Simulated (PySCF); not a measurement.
Gas-phase reaction: 2 SiO + 5 CH4 + HCHO (formaldehyde) → 2 (CH3)3SiOH + H2O

Method: PySCF energies (xtb for GFN2) plus ideal-gas RRHO corrections (1 bar). † marks an energy on the PBE0/def2-TZVP geometry and frequencies; other levels use their own. CCSD(T) freezes the core. 6-31G* has spherical d functions here. All species are closed-shell singlets. CCSD(T) isn't extrapolated to the basis-set limit. The harmonic model lacks anharmonicity and excited electronic states, which grow with temperature; levels with a mode under 35 cm⁻¹ are left out. Internal rotation in (CH3)3SiOH is treated as a harmonic vibration of one conformer, which makes the entropy rough. Warning, large T1 diagnostic: SiO (CCSD(T)/def2-SVP†).

ΔH° and ΔS° at 298 K: BLYP/def2-TZVP† -333 kJ, -641 J/K; CCSD(T)/def2-SVP† -419 kJ, -641 J/K; GFN2-xTB -199 kJ, -613 J/K; HF/6-31G* -424 kJ, -651 J/K.

**Question.** With the heat capacities included, give log10 K (1 bar) at 600, 800, 1000, 2000, 2500 K from BLYP/def2-TZVP†, CCSD(T)/def2-SVP†, GFN2-xTB, HF/6-31G*.

**Answer.** 
```csv
T (K),BLYP/def2-TZVP†,CCSD(T)/def2-SVP†,GFN2-xTB,HF/6-31G*
600,-3.9,3.7,-14.1,3.5
800,-10.5,-4.8,-17.8,-5.1
1000,-14.2,-9.7,-19.8,-10.1
2000,-20.7,-18.4,-22.8,-18.9
2500,-21.6,-19.8,-23.0,-20.3
```
